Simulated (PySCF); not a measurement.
Gas-phase reaction: 2 Si2H5 + 3 H2 + 2 O2 → 4 H3SiOH

Method: PySCF energies plus ideal-gas RRHO corrections (1 bar). † marks an energy on the PBE0/def2-TZVP geometry and frequencies; other levels use their own. CCSD(T) freezes the core. 6-31G* has spherical d functions here. Open shells (unrestricted): Si2H5 (multiplicity 2), O2 (multiplicity 3); the rest are closed-shell singlets. B3LYP is the form with VWN-RPA correlation. Si2H5, H3SiOH: computed as isolated molecules; such fragments, hydroxides, amides, oligomers or adducts are transient or little studied in the gas. CCSD(T) isn't extrapolated to the basis-set limit; its ΔH°(298 K) is -1408.6 kJ in def2-SVP and -1554.8 kJ in def2-TZVPP. The harmonic model lacks anharmonicity and excited electronic states, which grow with temperature; levels with a mode under 35 cm⁻¹ are left out. Internal rotation in Si2H5, H3SiOH is treated as a harmonic vibration of one conformer, which makes the entropy rough.

ΔH° and ΔS° at 298 K: B3LYP/6-31G* -1330 kJ, -359 J/K; CCSD(T)/def2-TZVPP† -1555 kJ, -354 J/K; HF/def2-TZVP† -1421 kJ, -354 J/K; PBE/def2-SVP -1309 kJ, -361 J/K.

### Question
With the heat capacities included, give log10 K (1 bar) at 600, 800, 1200, 1600, 2500 K from B3LYP/6-31G*, CCSD(T)/def2-TZVPP†, HF/def2-TZVP†, PBE/def2-SVP.

### Answer
| T (K) | B3LYP/6-31G* | CCSD(T)/def2-TZVPP† | HF/def2-TZVP† | PBE/def2-SVP |
|---|---|---|---|---|
| 600 | 96.5 | 116.3 | 104.7 | 94.6 |
| 800 | 67.3 | 82.2 | 73.5 | 65.8 |
| 1200 | 38.0 | 48.0 | 42.2 | 37.0 |
| 1600 | 23.4 | 31.0 | 26.6 | 22.7 |
| 2500 | 7.7 | 12.7 | 9.9 | 7.3 |
